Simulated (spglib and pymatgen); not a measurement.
BaPdS2 in Cmcm

Space group Cmcm (No. 63); a = 6.834 Å, b = 10.795 Å, c = 5.659 Å, α = β = γ = 90.00°

| atom | site | symmetry | x | y | z |
|---|---|---|---|---|---|
| Ba | 4c | m2m | 0.0000 | 0.6514 | 0.2500 |
| Pd | 4a | 2/m.. | 0.0000 | 0.0000 | 0.0000 |
| S | 8g | ..m | 0.2645 | 0.4057 | 0.2500 |

Q: Do the factor-group analysis of the Γ-point phonons.

A: Point group mmm, 8 atoms in the primitive cell, 24 modes. Γ = 3Ag + 3B1g + B2g + 2B3g + 2Au + 4B1u + 5B2u + 4B3u. Acoustic: B1u + B2u + B3u. IR active: 3B1u + 4B2u + 3B3u. Raman active: 3Ag + 3B1g + B2g + 2B3g. Silent: 2Au. (Labels as in phonopy's character tables, standard setting.)

Coordinates from mp-4009 of the Materials Project (computed, not measured). By spglib and pymatgen, symprec 0.01 Å.
